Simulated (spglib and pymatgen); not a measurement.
# CsO₂ in I4/mmm

Space group I4/mmm (No. 139); a = b = 4.3655 Å, c = 7.2539 Å, α = β = γ = 90.00°

```
atom  site  symmetry       x       y       z
----  ----  --------  ------  ------  ------
Cs      2a     4/mmm  0.0000  0.0000  0.0000
O       4e       4mm  0.0000  0.0000  0.4077
```

Problem. Generate every atomic position in the conventional cell.

Solution. 6 atoms, in fractional coordinates:

```tsv
atom	x	y	z
Cs	0.0000	0.0000	0.0000
Cs	0.5000	0.5000	0.5000
O	0.0000	0.0000	0.4077
O	0.0000	0.0000	0.5923
O	0.5000	0.5000	0.0923
O	0.5000	0.5000	0.9077
```

Coordinates from mp-1441 of the Materials Project (computed, not measured). Analysis: spglib and pymatgen, 0.01 Å.
